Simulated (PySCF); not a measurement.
Gas-phase reaction: 2 Cl2 + Ge3H8 = GeCl4 + 2 GeH4

Energies from PySCF, thermal terms from the rigid-rotor harmonic-oscillator model, ideal gas at 1 bar. † marks an energy on the PBE0/def2-TZVP geometry and frequencies; other levels use their own. MP2 and CCSD(T) freeze the core. 6-31G* has spherical d functions here. All species are closed-shell singlets. B3LYP is the form with VWN-RPA correlation. Ge: all electrons, no relativistic terms. MP2 isn't extrapolated to the basis-set limit. CCSD(T) isn't extrapolated to the basis-set limit.

| level | ΔH°(298 K), kJ |
|---|---|
| B3LYP/def2-TZVP† | [?] |
| CCSD(T)/def2-SVP† | -597 |
| HF/6-31G* | -613 |
| HF/def2-TZVP† | -615 |
| M06-2X/def2-TZVP† | [?] |
| MP2/def2-SVP† | -632 |
| MP2/def2-TZVPP† | [?] |
| PBE0/def2-SVP† | [?] |
| PBE0/def2-TZVP | -538 |
| ωB97M-V/def2-TZVP† | -556 |
| ωB97X-V/def2-TZVP† | -561 |

### Question
Complete the blanks.

### Answer

- B3LYP/def2-TZVP†, ΔH°(298 K), kJ: -532
- M06-2X/def2-TZVP†, ΔH°(298 K), kJ: -587
- MP2/def2-TZVPP†, ΔH°(298 K), kJ: -593
- PBE0/def2-SVP†, ΔH°(298 K), kJ: -580
